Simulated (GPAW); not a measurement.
**Work function of 2H-VOSe monolayer at several levels**

How far do functional and basis move the work function of 2H-VOSe monolayer?

Method: GPAW, PAW setups; layer in a repeated cell with vacuum, relaxation of atoms and in-plane cell, in the first sound run; inputs show where later runs differ, in GPAW 26.7.0.

Most raw output is cut from this account.

## (1) Starting point

The cell holds 3 atoms: 1 Se, 1 V and 1 O. Its edges and angles: a = 3.073 Å, b = 3.073 Å, c = 20.938 Å, α = 90.0°, β = 90.0°, γ = 120.0°. Vacuum lies along c.

## (2) Relaxing the atoms

Forces are removed first; all later runs use this geometry.

Contents of run.py:

```python
import json
import numpy as np
from ase import Atoms
from ase.filters import FrechetCellFilter
from ase.optimize import BFGS
from gpaw import GPAW, PW

slab = Atoms(
    ['Se', 'V', 'O'],
    positions=[
        [-0.00000, 1.77403, 9.00000],
        [0.00000, 0.00000, 10.89663],
        [-0.00000, 1.77403, 11.93781]],
    cell=[[3.07271, 0.0, 0.0], [-1.53636, 2.66105, 0.0], [0.0, 0.0, 20.9378]],
    pbc=[True, True, True],
    magmoms=[0.0, 1.0, 0.0])

slab.calc = GPAW(mode=PW(600), xc='PBE', kpts={'size': (12, 12, 1), 'gamma': True},
                 occupations={'name': 'fermi-dirac', 'width': 0.05}, nbands='160%',
                 convergence={'density': 1e-05}, maxiter=200,
                 symmetry={'tolerance': 1e-3}, txt='slab.txt')
result = {}
# The in-plane cell is free; stress needs a cell that repeats along all three vectors
path = []
opt = BFGS(FrechetCellFilter(slab, mask=[1, 1, 0, 0, 0, 1]), maxstep=0.2)
opt.attach(lambda: path.append((slab.get_potential_energy(), slab.positions.tolist(), slab.get_forces().tolist())))
result['relaxed'] = bool(opt.run(fmax=0.02, steps=45))
result['path'] = path
result['cell'] = slab.cell.tolist()
print('in-plane lattice', slab.cell.cellpar().round(4)[[0, 1, 5]])
energy = slab.get_potential_energy()
fermi = slab.calc.get_fermi_level()
v = slab.calc.get_electrostatic_potential().mean((0, 1)) - fermi
n = slab.calc.get_pseudo_density().mean((0, 1))
L = slab.cell[2, 2]
z = np.arange(len(v)) * L / len(v)
low, high = slab.positions[:, 2].min(), slab.positions[:, 2].max()
below, above = np.interp([low - 6.8, high + 6.8], z, v)
slopes = [np.interp(x, z, np.gradient(v, z)) for x in (low - 6.8, high + 6.8)]
eps = np.array([[slab.calc.get_eigenvalues(k, s) for k in range(len(slab.calc.get_ibz_k_points()))]
                for s in range(slab.calc.get_number_of_spins())]) - fermi
top, bottom = eps[eps < 0].max(), eps[eps > 0].min()
dipole = slab.get_dipole_moment()[2]
print(f'energy {energy:.4f} eV, Fermi level {fermi:.4f} eV, dipole {dipole:.5f} e A')
print(f'potential 6.8 A off the faces, from the Fermi level: lower {below:.4f} eV, upper {above:.4f} eV')
print(f'slope of the potential there: lower {slopes[0]:.5f}, upper {slopes[1]:.5f} eV/A')
print(f'nearest levels on the mesh: {top:.4f} and {bottom:.4f} eV')
print('magnetic moment', round(slab.get_magnetic_moment(), 3))
result.update(energy=energy, fermi=fermi, dipole=dipole, below=below, above=above, slopes=slopes, edges=[top, bottom],
              z=z.tolist(), v=v.tolist(), n=n.tolist(), positions=slab.positions.tolist(),
              forces=slab.get_forces(apply_constraint=False).tolist(), moments=slab.get_magnetic_moments().tolist())
json.dump(result, open('result.json', 'w'))
```

The run is started by

```
OMP_NUM_THREADS=1 OPENBLAS_NUM_THREADS=1 python run.py
```

It took 13 min on 1 thread of Arm Neoverse V1, shared host; peak memory 0.61 GiB.

Numbers from this step:

* dipole along the normal: -0.06832 e·Å
* levels nearest the Fermi level on the mesh: -0.008796, 0.05928 eV from the Fermi level
* site moments: -0.03368, 0.5750, 0.03622 μB
* sum of the site moments: 0.5776 μB

Table of electrostatic potential energy of an electron (without an applied field's), less the Fermi level, planar mean by z:

```csv
z (Å),"electrostatic potential energy of an electron (without an applied field's), less the Fermi level, planar mean (eV)"
0.0,5.29
0.5,5.25
1.0,5.21
1.5,5.17
2.0,5.14
2.5,5.10
3.0,5.06
3.5,5.03
4.0,4.99
4.5,4.95
5.0,4.91
5.5,4.87
6.0,4.83
6.5,4.78
7.0,4.65
7.5,4.22
8.0,2.35
8.5,-5.46
9.0,-24.2
9.5,-13.7
10.0,-3.98
10.5,-10.7
11.0,-16.7
11.5,-11.0
12.0,-7.70
12.5,3.57
13.0,5.51
13.5,5.78
14.0,5.79
14.5,5.76
15.0,5.73
15.5,5.69
16.0,5.65
16.5,5.62
17.0,5.58
17.5,5.54
18.0,5.51
18.5,5.47
19.0,5.43
19.5,5.39
20.0,5.36
20.5,5.32
```

The pseudo valence density, planar mean oscillates, so the rows of the table below give means over windows of 0.5 Å about each position, cut where the curve ends. Its maxima inside the range that stand out by 2 % of the span (Å: e/Å³): 8.72: 0.452, 9.60: 0.508, 10.99: 1.88, 11.69: 0.970. Its minima: 9.07: 0.237, 10.12: 0.368, 11.52: 0.917.

Table of pseudo valence density, planar mean by z; means over each step:

```csv
z (Å),"pseudo valence density, planar mean (e/Å³)"
5.5,6.4e-5
6.0,3.0e-4
6.5,0.00141
7.0,0.00658
7.5,0.0304
8.0,0.127
8.5,0.353
9.0,0.325
9.5,0.458
10.0,0.404
10.5,0.930
11.0,1.64
11.5,1.01
12.0,0.774
12.5,0.223
13.0,0.0331
13.5,0.00510
14.0,8.6e-4
14.5,1.5e-4
```

Site moment by atom:

```csv
atom,site moment (μB)
Se1,-0.034
V2,0.575
O3,0.036
```

The relaxation lowered the energy of the cell by 0.252 eV (energies extrapolated to zero smearing; the optimiser's log prints free energies). The largest force left on a free atom is 0.0088 eV/Å.

## (3) The slab's potential

The work function is the vacuum plateau of the electrostatic potential less the Fermi level; a dipole layer lets the two faces have plateaus of their own.

This step: GPAW, PAW setups; slab in vacuum (GPAW 26.7.0).

The cell differs from the one that the last finished run ended in (c 20.938 → 20.714 Å).

run.py: that of step 2 with these lines changed.

```diff
@@ -3,4 +3,2 @@
 from ase import Atoms
-from ase.filters import FrechetCellFilter
-from ase.optimize import BFGS
 from gpaw import GPAW, PW
@@ -10,22 +8,15 @@
     positions=[
-        [-0.00000, 1.77403, 9.00000],
-        [0.00000, 0.00000, 10.89663],
-        [-0.00000, 1.77403, 11.93781]],
-    cell=[[3.07271, 0.0, 0.0], [-1.53636, 2.66105, 0.0], [0.0, 0.0, 20.9378]],
-    pbc=[True, True, True],
+        [-0.00000, 1.74423, 9.00000],
+        [0.00000, -0.00000, 10.79602],
+        [-0.00000, 1.74423, 11.71378]],
+    cell=[[3.0211, -0.0, 0.0], [-1.51056, 2.61636, 0.0], [0.0, 0.0, 20.7138]],
+    pbc=[True, True, False],
     magmoms=[0.0, 1.0, 0.0])
 
-slab.calc = GPAW(mode=PW(600), xc='PBE', kpts={'size': (12, 12, 1), 'gamma': True},
+slab.calc = GPAW(mode=PW(500), xc='PBE', kpts={'size': (12, 12, 1), 'gamma': True},
                  occupations={'name': 'fermi-dirac', 'width': 0.05}, nbands='160%',
                  convergence={'density': 1e-05}, maxiter=200,
+                 poissonsolver={'dipolelayer': 'xy'},
                  symmetry={'tolerance': 1e-3}, txt='slab.txt')
 result = {}
-# The in-plane cell is free; stress needs a cell that repeats along all three vectors
-path = []
-opt = BFGS(FrechetCellFilter(slab, mask=[1, 1, 0, 0, 0, 1]), maxstep=0.2)
-opt.attach(lambda: path.append((slab.get_potential_energy(), slab.positions.tolist(), slab.get_forces().tolist())))
-result['relaxed'] = bool(opt.run(fmax=0.02, steps=45))
-result['path'] = path
-result['cell'] = slab.cell.tolist()
-print('in-plane lattice', slab.cell.cellpar().round(4)[[0, 1, 5]])
 energy = slab.get_potential_energy()
```

It took 67 s on 1 thread; peak memory 0.27 GiB.

This step gave:

```yaml
dipole_along_the_normal: -0.05358 e·Å
levels_nearest_the_fermi_level_on_the_mesh: -0.01056, 0.05884 eV from the Fermi level
upper_work_function: 5.920 eV
lower_work_function: 4.697 eV
site_moments: -0.03329, 0.5716, 0.03617 μB
sum_of_the_site_moments: 0.5745 μB
```

Table of electrostatic potential energy of an electron (without an applied field's), less the Fermi level, planar mean by z:

```csv
z (Å),"electrostatic potential energy of an electron (without an applied field's), less the Fermi level, planar mean (eV)"
0,5.31
1,4.70
2,4.70
3,4.70
4,4.70
5,4.70
6,4.69
7,4.54
8,1.41
9,-25.6
10,-4.30
11,-15.4
12,-3.97
13,5.67
14,5.91
15,5.92
16,5.92
17,5.92
18,5.92
19,5.92
20,5.92
```

The pseudo valence density, planar mean oscillates, so the rows of the table below give means over windows of 1 Å about each position, cut where the curve ends. Its maxima inside the range that stand out by 2 % of the span (Å: e/Å³): 8.6: 0.451, 9.4: 0.511, 10.7: 1.88. Its minima: 9.0: 0.237, 10.0: 0.366.

The pseudo valence density, planar mean by z; means over each step:

```csv
z (Å),"pseudo valence density, planar mean (e/Å³)"
5,2.8e-5
6,5.7e-4
7,0.0120
8,0.188
9,0.383
10,0.539
11,1.39
12,0.618
13,0.0335
14,8.4e-4
15,2.6e-5
```

The potential is flat to 9.3e-4 eV/Å where it is read, so the vacuum is wide enough.

## (4) OptPBE vdW: xc = "optPBE-vdW"

The same geometry under optPBE-vdW, to see how far the functional moves the levels against the vacuum (the van der Waals functionals take revPBE setups).

run.py: that of step 3 with these lines changed.

```diff
@@ -15,3 +15,3 @@
 
-slab.calc = GPAW(mode=PW(500), xc='PBE', kpts={'size': (12, 12, 1), 'gamma': True},
+slab.calc = GPAW(mode=PW(500), xc='optPBE-vdW', kpts={'size': (12, 12, 1), 'gamma': True},
                  occupations={'name': 'fermi-dirac', 'width': 0.05}, nbands='160%',
```

Elapsed: 79 s, on 1 thread; peak memory 0.42 GiB.

Numbers from this step:

```
dipole along the normal                    : -0.05646 e·Å
levels nearest the Fermi level on the mesh : -0.01662, 0.06362 eV from the Fermi level
upper work function                        : 6.187 eV
lower work function                        : 4.899 eV
site moments                               : -0.03369, 0.5659, 0.03475 μB
sum of the site moments                    : 0.5669 μB
```

Electrostatic potential energy of an electron (without an applied field's), less the Fermi level, planar mean against z:

```csv
z (Å),"electrostatic potential energy of an electron (without an applied field's), less the Fermi level, planar mean (eV)"
0.0,5.54
0.5,4.90
1.0,4.90
1.5,4.90
2.0,4.90
2.5,4.90
3.0,4.90
3.5,4.90
4.0,4.90
4.5,4.90
5.0,4.90
5.5,4.89
6.0,4.89
6.5,4.85
7.0,4.71
7.5,4.11
8.0,1.49
8.5,-8.87
9.0,-25.6
9.5,-9.88
10.0,-4.33
10.5,-13.2
11.0,-15.3
11.5,-11.6
12.0,-3.82
12.5,4.56
13.0,5.91
13.5,6.14
14.0,6.18
14.5,6.18
15.0,6.19
15.5,6.19
16.0,6.19
16.5,6.19
17.0,6.19
17.5,6.19
18.0,6.19
18.5,6.19
19.0,6.19
19.5,6.19
20.0,6.19
20.5,5.93
```

Table of pseudo valence density, planar mean by z:

z (Å), pseudo valence density, planar mean (e/Å³) and a bar from the least value:
```
     0.00       0.00 
     0.58       0.00 
     1.15       0.00 
     1.73       0.00 
     2.30       0.00 
     2.69       0.00 
     3.26       0.00 
     3.84       0.00 
     4.41       0.00 
     4.99       0.00 
     5.56       0.00 
     6.14       0.00 
     6.71       0.00 
     7.29       0.02 
     7.67       0.06 #
     8.25       0.28 ######
     8.82       0.33 #######
     9.40       0.51 ###########
     9.97       0.36 ########
    10.55       1.34 ##############################
    11.12       1.26 ############################
    11.70       0.98 ######################
    12.27       0.28 ######
    12.85       0.03 #
    13.23       0.01 
    13.81       0.00 
    14.38       0.00 
    14.96       0.00 
    15.54       0.00 
    16.11       0.00 
    16.69       0.00 
    17.26       0.00 
    17.84       0.00 
    18.22       0.00 
    18.80       0.00 
    19.37       0.00 
    19.95       0.00 
    20.52       0.00
```

Force by atom:

```csv
atom,x (eV/Å),y (eV/Å),z (eV/Å),size
Se1,0.000,0.000,-0.284,0.284
V2,0.000,0.000,0.136,0.136
O3,0.000,0.000,0.113,0.113
```

The upper face's work function is 6.187 eV, against 5.920 eV in the first plane-wave PBE run at this geometry.

## (5) Self-consistent run: xc = "RPBE"

The same geometry under RPBE, to see how far the functional moves the levels against the vacuum.

run.py: that of step 4 with these lines changed.

```diff
@@ -15,3 +15,3 @@
 
-slab.calc = GPAW(mode=PW(500), xc='optPBE-vdW', kpts={'size': (12, 12, 1), 'gamma': True},
+slab.calc = GPAW(mode=PW(500), xc='RPBE', kpts={'size': (12, 12, 1), 'gamma': True},
                  occupations={'name': 'fermi-dirac', 'width': 0.05}, nbands='160%',
```

Run time: 66 s. Hardware: 1 thread; peak memory 0.27 GiB.

Numbers from this step:

```yaml
dipole_along_the_normal: -0.05241 e·Å
levels_nearest_the_fermi_level_on_the_mesh: -0.04088, 0.001166 eV from the Fermi level
upper_work_function: 5.741 eV
lower_work_function: 4.545 eV
site_moments: -0.04013, 0.6122, 0.03448 μB
sum_of_the_site_moments: 0.6065 μB
```

Table of electrostatic potential energy of an electron (without an applied field's), less the Fermi level, planar mean by z:

z (Å), electrostatic potential energy of an electron (without an applied field's), less the Fermi level, planar mean (eV) and a bar from the least value:
```
      0.0        5.1 #############################
      0.5        4.5 #############################
      1.0        4.5 #############################
      1.5        4.5 #############################
      2.0        4.5 #############################
      2.5        4.5 #############################
      3.0        4.5 #############################
      3.5        4.5 #############################
      4.0        4.5 #############################
      4.5        4.5 #############################
      5.0        4.5 #############################
      5.5        4.5 #############################
      6.0        4.5 #############################
      6.5        4.5 #############################
      7.0        4.4 #############################
      7.5        3.8 ############################
      8.0        1.3 ##########################
      8.5       -9.0 ################
      9.0      -25.7 
      9.5      -10.0 ###############
     10.0       -4.5 ####################
     10.5      -13.4 ############
     11.0      -15.5 ##########
     11.5      -11.9 #############
     12.0       -4.1 #####################
     12.5        4.2 #############################
     13.0        5.5 ##############################
     13.5        5.7 ##############################
     14.0        5.7 ##############################
     14.5        5.7 ##############################
     15.0        5.7 ##############################
     15.5        5.7 ##############################
     16.0        5.7 ##############################
     16.5        5.7 ##############################
     17.0        5.7 ##############################
     17.5        5.7 ##############################
     18.0        5.7 ##############################
     18.5        5.7 ##############################
     19.0        5.7 ##############################
     19.5        5.7 ##############################
     20.0        5.7 ##############################
     20.5        5.5 ##############################
```

The upper face's work function is 5.741 eV, against 5.920 eV in the first plane-wave PBE run at this geometry.

## (6) Self-consistent run: xc = "vdW-DF2"

The same geometry under vdW-DF2, to see how far the functional moves the levels against the vacuum (the van der Waals functionals take revPBE setups).

run.py: that of step 5 with these lines changed.

```diff
@@ -15,3 +15,3 @@
 
-slab.calc = GPAW(mode=PW(500), xc='RPBE', kpts={'size': (12, 12, 1), 'gamma': True},
+slab.calc = GPAW(mode=PW(500), xc='vdW-DF2', kpts={'size': (12, 12, 1), 'gamma': True},
                  occupations={'name': 'fermi-dirac', 'width': 0.05}, nbands='160%',
```

Run time: 79 s. Hardware: 1 thread; peak memory 0.42 GiB.

This step gave:

```
dipole along the normal                    : -0.06314 e·Å
levels nearest the Fermi level on the mesh : -0.01511, 0.07484 eV from the Fermi level
upper work function                        : 6.440 eV
lower work function                        : 4.998 eV
site moments                               : -0.03187, 0.5728, 0.03898 μB
sum of the site moments                    : 0.5799 μB
```

The electrostatic potential energy of an electron (without an applied field's), less the Fermi level, planar mean by z:

z (Å), electrostatic potential energy of an electron (without an applied field's), less the Fermi level, planar mean (eV) and a bar from the least value:
```
      0.0        5.7 #############################
      0.5        5.0 #############################
      1.0        5.0 #############################
      1.5        5.0 #############################
      2.0        5.0 #############################
      2.5        5.0 #############################
      3.0        5.0 #############################
      3.5        5.0 #############################
      4.0        5.0 #############################
      4.5        5.0 #############################
      5.0        5.0 #############################
      5.5        5.0 #############################
      6.0        5.0 #############################
      6.5        4.9 #############################
      7.0        4.8 ############################
      7.5        4.1 ############################
      8.0        1.5 #########################
      8.5       -8.9 ################
      9.0      -25.7 
      9.5      -10.0 ###############
     10.0       -4.6 ####################
     10.5      -13.4 ###########
     11.0      -15.4 ##########
     11.5      -11.5 #############
     12.0       -3.7 #####################
     12.5        4.7 ############################
     13.0        6.1 ##############################
     13.5        6.4 ##############################
     14.0        6.4 ##############################
     14.5        6.4 ##############################
     15.0        6.4 ##############################
     15.5        6.4 ##############################
     16.0        6.4 ##############################
     16.5        6.4 ##############################
     17.0        6.4 ##############################
     17.5        6.4 ##############################
     18.0        6.4 ##############################
     18.5        6.4 ##############################
     19.0        6.4 ##############################
     19.5        6.4 ##############################
     20.0        6.4 ##############################
     20.5        6.1 ##############################
```

The upper face's work function is 6.440 eV, against 5.920 eV in the first plane-wave PBE run at this geometry.

## (7) Self-consistent run: xc = "LDA"

The same geometry under LDA, to see how far the functional moves the levels against the vacuum.

run.py: that of step 6 with these lines changed.

```diff
@@ -15,3 +15,3 @@
 
-slab.calc = GPAW(mode=PW(500), xc='vdW-DF2', kpts={'size': (12, 12, 1), 'gamma': True},
+slab.calc = GPAW(mode=PW(500), xc='LDA', kpts={'size': (12, 12, 1), 'gamma': True},
                  occupations={'name': 'fermi-dirac', 'width': 0.05}, nbands='160%',
```

The job ended after 58 s (1 thread; peak memory 0.26 GiB).

Numbers from this step:

* dipole along the normal: -0.05579 e·Å
* levels nearest the Fermi level on the mesh: -0.04023, 0.01267 eV from the Fermi level
* upper work function: 6.372 eV
* lower work function: 5.099 eV
* site moments: -0.01682, 0.4266, 0.03238 μB
* sum of the site moments: 0.4422 μB

Electrostatic potential energy of an electron (without an applied field's), less the Fermi level, planar mean against z:

```csv
z (Å),"electrostatic potential energy of an electron (without an applied field's), less the Fermi level, planar mean (eV)"
0,5.74
1,5.10
2,5.10
3,5.10
4,5.10
5,5.10
6,5.09
7,4.94
8,1.80
9,-25.2
10,-3.82
11,-14.9
12,-3.55
13,6.13
14,6.36
15,6.37
16,6.37
17,6.37
18,6.37
19,6.37
20,6.37
```

The upper face's work function is 6.372 eV, against 5.920 eV in the first plane-wave PBE run at this geometry.

(Continued in part 2 of 2.)

[Logs are printed without paths, hosts, clocks, repeated set-up lines and the standing remarks that a program may print on its own settings, such as how far it seeks lower states.]

[Hosts, paths, dates, database ids (printed as entryN), source tags and the programs' standing remarks are cut or masked in the printed files.]
